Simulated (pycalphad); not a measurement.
CALPHAD calculation (pycalphad, COST 507 light-alloy database (1999)), 1 atm. The data set is of 1999 and partly superseded. Amounts are mole fractions of atoms.

**Question.** Give the equilibrium state of Mg-73.2Cu (at.%) at 367 °C.

**Answer.** 
```
T = 640.00 K, P = 101325 Pa, N = 1 mol of atoms
G = -34215 J/mol, H = 109 J/mol, S = 53.63 J/(mol K)  (SER reference)
chemical potentials (J/mol): Mg -59075, Cu -25114
phase             fraction      x(Mg)      x(Cu)
LAVES_C15           0.8000     0.3279     0.6721
FCC_A1              0.2000     0.0285     0.9715
```

**Question.** Give the equilibrium state of Mg-73.2Cu (at.%) at 767 °C.

**Answer.** liquid, fraction 0.739, with 75.1 Cu at.%; LAVES_C15, fraction 0.261, with 67.9 Cu at.%.

Database names, with the compositions (at.%) that they take in these runs: LAVES_C15: Cu 67-69 Mg 31-33. FCC_A1 is fcc.
